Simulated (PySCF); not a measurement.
The group X on HS-X is varied. All species are isolated molecules in the gas phase. One relaxed conformer stands for each flexible species; it need not be the lowest. Strings in code marks are SMILES.

The numbers are results of B3LYP-D3(BJ)/def2-TZVP run with PySCF 2.14.0, not measurements. All candidates: neutral, multiplicity 1. B3LYP has the VWN-RPA correlation part, as in Gaussian. Delta-SCF ions had no search for a lower state. 

```json
{
  "HOMO–LUMO gap": "6.72 eV",
  "vertical ionisation energy (Delta-SCF)": "9.06 eV",
  "HOMO": "-6.49 eV"
}
```

### Question
Name which member has these values.
A. `CC(C)S` (C–C–S–H torsion 64°)
B. `OS` (H–O–S–H torsion 91°)
C. `C[Si](C)(C)S` (C–Si–S–H torsion 180°)
D. `CC(=O)S` (O–C–S–H torsion 180°)

### Answer
A, `CC(C)S` (C–C–S–H torsion 64°). The others give `OS` (H–O–S–H torsion 91°): 5.80 eV, 9.90 eV, -6.86 eV; `C[Si](C)(C)S` (C–Si–S–H torsion 180°): 6.98 eV, 9.10 eV, -6.78 eV; `CC(=O)S` (O–C–S–H torsion 180°): 6.63 eV, 10.03 eV, -7.57 eV
